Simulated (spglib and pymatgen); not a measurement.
An unreduced description of a crystal follows.

```
Ru(OF3)2
1.0
    0.00000     0.00000    10.67927
    0.00000   -10.67927     0.00000
    5.33964    -5.33964    -5.33964
F O Ru
24 8 4
Direct
  0.41914   0.84185   0.68300
  0.68700   0.18651   0.21872
  0.18700   0.57399   0.21872
  0.69341   0.53195   0.14746
  0.10933   0.22855   0.75426
  0.11574   0.95437   0.68300
  0.38360   0.07399   0.21872
  0.88360   0.68651   0.21872
  0.57370   0.80622   0.06338
  0.72904   0.72214   0.83834
  0.30593   0.79981   0.14746
  0.22904   0.41874   0.83834
  0.80593   0.03195   0.14746
  0.99681   0.72855   0.75426
  0.19341   0.29981   0.14746
  0.34156   0.60962   0.06338
  0.91914   0.45437   0.68300
  0.07370   0.10962   0.06338
  0.60933   0.99641   0.75426
  0.96118   0.91874   0.83834
  0.46118   0.22214   0.83834
  0.49681   0.49641   0.75426
  0.84156   0.30622   0.06338
  0.61574   0.34185   0.68300
  0.21601   0.19954   0.51550
  0.08673   0.32882   0.38622
  0.15137   0.76418   0.51550
  0.15137   0.76418   0.38622
  0.71601   0.26418   0.51550
  0.58673   0.26418   0.38622
  0.65137   0.69954   0.51550
  0.65137   0.82882   0.38622
  0.15137   0.26418   0.95086
  0.65137   0.26418   0.95086
  0.65137   0.76418   0.95086
  0.15137   0.76418   0.95086
```

### Question
What is the symmetry of this crystal? Give space group, standard cell and sites.

### Answer
Cubic, point group m-3, Pearson symbol cI72; the primitive cell holds 36 atoms. Sites, in one of the equivalent choices of origin:

Space group Ia-3 (No. 206); a = 10.6793 Å, b = 10.6793 Å, c = 10.6793 Å, α = 90.00°, β = 90.00°, γ = 90.00°

| atom | site | symmetry | x | y | z |
|---|---|---|---|---|---|
| Ru | 8a | .-3. | 0.0000 | 0.0000 | 0.0000 |
| O | 16c | .3. | 0.2177 | 0.2177 | 0.2177 |
| F | 48e | 1 | 0.0563 | 0.4017 | 0.1339 |

Structure: Materials Project mp-505242, relaxed with DFT. Worked out with spglib and pymatgen to 0.01 Å.
